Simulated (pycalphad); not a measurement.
An equivalent pycalphad script:

```python
from pycalphad import Database, equilibrium, calculate, variables as v
import numpy as np
db = Database('COST507.tdb')
comps = ['AL', 'MN', 'VA']
phases = ['AL11MN4', 'AL12MN', 'AL4MN', 'AL6MN', 'AL8MN5_D810', 'BCC_A2', 'CBCC_A12', 'CUB_A13', 'FCC_A1', 'HCP_A3', 'LIQUID']
eq = equilibrium(db, comps, phases, {v.X('MN'): 0.102, v.T: np.arange(1850, 499, -75), v.P: 101325, v.N: 1}, output=['HM', 'SM'])
```

CALPHAD calculation (pycalphad, COST 507 light-alloy database (1999)), 1 atm. The data set is of 1999 and partly superseded. Amounts are mole fractions of atoms. Diffusion is slow at the low end, where real alloys seldom reach equilibrium.

Results at three of the temperatures:

```
T = 1850.00 K, P = 101325 Pa, N = 1 mol of atoms
G = -121964 J/mol, H = 53305 J/mol, S = 94.74 J/(mol K)  (SER reference)
chemical potentials (J/mol): Al -116250, Mn -172263
phase             fraction      x(Al)      x(Mn)
LIQUID              1.0000     0.8980     0.1020
```

```
T = 1700.00 K, P = 101325 Pa, N = 1 mol of atoms
G = -107961 J/mol, H = 48294 J/mol, S = 91.91 J/(mol K)  (SER reference)
chemical potentials (J/mol): Al -102405, Mn -156876
phase             fraction      x(Al)      x(Mn)
LIQUID              1.0000     0.8980     0.1020
```

```
T = 1250.00 K, P = 101325 Pa, N = 1 mol of atoms
G = -68787 J/mol, H = 33341 J/mol, S = 81.70 J/(mol K)  (SER reference)
chemical potentials (J/mol): Al -63567, Mn -114743
phase             fraction      x(Al)      x(Mn)
LIQUID              1.0000     0.8980     0.1020
```

Changes of the phase set, refined by bisection:

```csv
T (K),phases above,phases below
1169.5,LIQUID,AL4MN + LIQUID
978.2,AL4MN + LIQUID,AL6MN + LIQUID
931.1,AL6MN + LIQUID,AL6MN + FCC_A1
817.0,AL6MN + FCC_A1,AL12MN + AL6MN
```

Database names, with the compositions (at.%) that they take in these runs: AL4MN: Al 80 Mn 20; AL6MN: Al 86 Mn 14; AL12MN: Al 92 Mn 8. FCC_A1 is fcc. The hcp model here describes the intermediate ε phase of Al-Mn.
